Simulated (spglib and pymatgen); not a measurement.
## P2Pd2O7: one structure

Here is the system:

```xyz
22
Lattice="6.5920 -2.6421 0.0000 6.5920 2.6421 0.0000 -1.0680 0.0000 7.9573" Properties=species:S:1:pos:R:3 pbc="T T T"
P      7.2135    -0.6481     6.1087
P      4.9025     0.6481     1.8486
P      4.3685    -0.6481     5.8273
P      7.7475     0.6481     2.1300
Pd     2.7620     1.3210     3.9786
Pd     3.2960    -1.3210     0.0000
Pd     0.0000     0.0000     0.0000
Pd    -0.5340     0.0000     3.9786
O      5.7910     0.0787     5.9680
O      6.3250    -0.0787     1.9893
O      8.2555     0.4146     6.2664
O      3.8605    -0.4146     1.6908
O      3.3265     0.4146     5.6695
O      8.7895    -0.4146     2.2878
O      7.6404     1.6446     3.2551
O      4.4756    -1.6446     4.7022
O      5.0096     1.6446     0.7236
O      7.1064    -1.6446     7.2337
O      4.6858     1.3060     3.2529
O      7.4302    -1.3060     4.7044
O      7.9642     1.3060     0.7257
O      4.1518    -1.3060     7.2316
```

Task: Find the space group, the conventional cell and the occupied Wyckoff positions.

Result: Monoclinic, point group 2/m, Pearson symbol mS44; the primitive cell holds 22 atoms. Sites, in one of the equivalent choices of origin:

Space group C2/c (No. 15); a = 13.1840 Å, b = 5.2842 Å, c = 8.0286 Å, α = γ = 90.00°, β = 97.64°

```tsv
atom	site	symmetry	x	y	z
P	8f	1	0.1093	0.3774	0.2677
Pd	4c	-1	0.2500	0.2500	0.0000
Pd	4a	-1	0.0000	0.0000	0.0000
O	4e	2	0.0000	0.5149	0.2500
O	8f	1	0.3100	0.0785	0.2125
O	8f	1	0.1127	0.1888	0.4091
O	8f	1	0.1115	0.2529	0.0912
```

Coordinates from mp-554320 of the Materials Project (computed, not measured). (spglib and pymatgen; tolerance 0.01 Å.)
